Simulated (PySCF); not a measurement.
Gas-phase reaction: 3 vinylsilane + 3 SiH3F = 2 SiH4 + CH3CF3 + 4 H2CSiH2

Method: PySCF energies plus ideal-gas RRHO corrections (1 bar). † marks an energy on the PBE0/def2-TZVP geometry and frequencies; other levels use their own. 6-31G* has spherical d functions here. All species are closed-shell singlets. B3LYP is the form with VWN-RPA correlation. H2CSiH2: computed as isolated molecules; such fragments, hydroxides, amides, oligomers or adducts are transient or little studied in the gas. The harmonic model lacks anharmonicity and excited electronic states, which grow with temperature; levels with a mode under 35 cm⁻¹ are left out. Internal rotation in vinylsilane, CH3CF3 is treated as a harmonic vibration of one conformer, which makes the entropy rough.

ΔH° and ΔS° at 298 K: B3LYP/6-31G* 785 kJ, 105 J/K; HF/6-31G* 934 kJ, 101 J/K; HF/def2-TZVP† 970 kJ, 102 J/K; PBE/def2-SVP 697 kJ, 103 J/K; PBE/def2-TZVP† 773 kJ, 102 J/K; PBE0/def2-QZVP† 829 kJ, 102 J/K.

Question: With the heat capacities included, give log10 K (1 bar) at 500, 800, 1200, 1800, 2000 K from B3LYP/6-31G*, HF/6-31G*, HF/def2-TZVP†, PBE/def2-SVP, PBE/def2-TZVP†, PBE0/def2-QZVP†.

Answer: 
| T (K) | B3LYP/6-31G* | HF/6-31G* | HF/def2-TZVP† | PBE/def2-SVP | PBE/def2-TZVP† | PBE0/def2-QZVP† |
|---|---|---|---|---|---|---|
| 500 | -76.4 | -92.2 | -95.9 | -67.3 | -75.4 | -81.2 |
| 800 | -45.5 | -55.5 | -57.8 | -39.9 | -45.0 | -48.6 |
| 1200 | -28.4 | -35.1 | -36.7 | -24.7 | -28.2 | -30.6 |
| 1800 | -17.1 | -21.7 | -22.8 | -14.7 | -17.1 | -18.7 |
| 2000 | -14.9 | -19.0 | -20.0 | -12.8 | -14.9 | -16.3 |
